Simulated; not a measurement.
PBE against PBE0 for Al(Me)2(NH3), multiplicity 2. Each level is taken at its own relaxed geometries (where no basis is named, def2-TZVP; DFT functionals carry a dispersion term only where D3 is named).

The structure compared is the lowest at PBE0 among those that both levels reach and that pass the checks made (modes over 15 cm⁻¹, clear bonding, no singlet with degenerate open orbitals and, where defined, T1 under 0.022 for singlets or 0.03 for open shells and <S²> within 0.1 of the pure value). Its geometry at PBE0:

```xyz
13

Al     0.0543     0.0636    -0.8609
C      1.8910    -0.1349    -0.1289
H      2.3538    -1.0967    -0.3727
H      1.9062    -0.0254     0.9640
H      2.5535     0.6391    -0.5300
C     -1.0226     1.5910    -0.1857
H     -2.0808     1.5311    -0.4603
H     -0.6494     2.5370    -0.5917
H     -0.9665     1.6751     0.9081
N     -0.8864    -1.4908     0.1800
H     -1.8697    -1.5463    -0.0644
H     -0.8216    -1.3581     1.1869
H     -0.4618    -2.3848    -0.0444
```
Charge 0, spin multiplicity 2.

| quantity | PBE | PBE0 | PBE − PBE0 |
|---|---|---|---|
| mean C–Al bond (Å) | 1.999 | 1.987 | +0.012 |
| mean C–H bond (Å) | 1.103 | 1.096 | +0.007 |
| mean N–Al bond (Å) | 2.117 | 2.094 | +0.023 |
| mean N–H bond (Å) | 1.025 | 1.016 | +0.010 |
| highest mode (cm⁻¹) | 3484 | 3606 | -122 |
| harmonic zero-point energy (kcal/mol) | 66.22 | 68.33 | -2.11 |

The ab initio and DFT runs are unrestricted. Only some starts were tried; other isomers or loose complexes may lie lower. Modes are matched by rank, not by symmetry. 

PBE0 is itself an approximate functional, so these are differences between two approximations. Differences are taken before rounding.
Like structures have the same bonds, angles within 12° and torsions within 30°; open shells and d-metal species must also agree within 0.045 Å and 12 % in the top mode, and such a diatomic may not be both longer by over 0.015 Å and stiffer by over 3 % at one level, to screen out the grossest mismatches of electronic state.
Bonds are judged by distance (1.2 times the sum of covalent radii, 1.32 for bridging hydrogen, 1.5 where pieces are held stiffly; atoms across a flat four-ring of two O, N, S or halogen bridges, and doubly bridged s-block atoms, are not joined).
